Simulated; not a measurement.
Nanostructures of GaN (wurtzite): hybrid gap against semilocal gap

Plane waves, PAW; PBE and HSE06 on the PBE geometry and mesh.

Films, wires, ribbons, tubes and dots with vacuum; gaps on the k-mesh of each run; no spin-orbit coupling. All 5 runs at hand. Cells whose bonds changed on relaxing are not counted.

| cut as | PBE gap g (eV) | HSE06 gap (eV) | fit | residual |
|---|---|---|---|---|
| (10-10) film, 4 layers, bare | 1.47 | 2.63 | 2.63 | 0.00 |
| (10-10) film, 6 layers, bare | 1.52 | 2.68 | 2.68 | 0.00 |
| (11-20) film, 6 layers, bare | 1.68 | 2.84 | 2.83 | 0.01 |
| (10-10) film, 2 layers, bare | 1.80 | 2.93 | 2.94 | -0.01 |

Least squares on these 4 rows with a + b·g gives a = 1.282, b = 0.9200; the standard error (residuals over rows less coefficients) is 0.011 eV.

Question: One run of the series is withheld: (11-20) film, 4 layers, bare, PBE gap g (eV) 1.69. What does the fit predict for it, and what does the run give?

Answer: The fit gives 2.84 eV; the run gives 2.86 eV. The fit is low by 0.02 eV, about 2 times its standard error.
